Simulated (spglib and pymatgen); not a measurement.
An unreduced description of a crystal follows.

```cif
data_LiMoO7P2
_chemical_formula_sum 'Li1 Mo1 O7 P2'
_space_group_name_H-M_alt 'P 1'
_space_group_IT_number 1
_cell_length_a 6.58422
_cell_length_b 8.47789
_cell_length_c 5.40712
_cell_angle_alpha 38.376
_cell_angle_beta 106.659
_cell_angle_gamma 130.076
loop_
_space_group_symop_operation_xyz
  'x, y, z'
loop_
_atom_site_label
_atom_site_type_symbol
_atom_site_fract_x
_atom_site_fract_y
_atom_site_fract_z
_atom_site_occupancy
Li1 Li 0.83333 0.90091 0.39552 1
Mo1 Mo 0.83333 0.52692 0.39552 1
O1 O 0.57892 0.26835 0.30089 1
O2 O 0.54334 0.55400 0.41557 1
O3 O 0.08774 0.42813 0.49015 1
O4 O 0.04427 0.01858 0.67560 1
O5 O 0.12332 0.86404 0.37547 1
O6 O 0.33333 0.62841 0.89552 1
O7 O 0.62239 0.08772 0.11544 1
P1 P 0.24510 0.39631 0.39507 1
P2 P 0.42156 0.98409 0.39597 1
```

Question: Find the space group, the conventional cell and the occupied Wyckoff positions.

Answer: Monoclinic, point group 2, Pearson symbol mS22; the primitive cell holds 11 atoms. Sites, in one of the equivalent choices of origin:

Space group C2 (No. 5); a = 6.714 Å, b = 8.478 Å, c = 4.596 Å, α = γ = 90.00°, β = 103.13°

```csv
atom,site,symmetry,x,y,z
Li,2a,2,0.0000,0.7493,0.0000
Mo,2a,2,0.0000,0.1233,0.0000
P,4c,1,0.2057,0.4600,0.4118
O,4c,1,0.1350,0.9412,0.2900
O,4c,1,0.2455,0.5971,0.2109
O,4c,1,0.1745,0.3020,0.2544
O,2b,2,0.5000,0.0218,0.5000
```

Structure: Materials Project mp-26293, relaxed with DFT. Analysis: spglib and pymatgen, 0.01 Å.
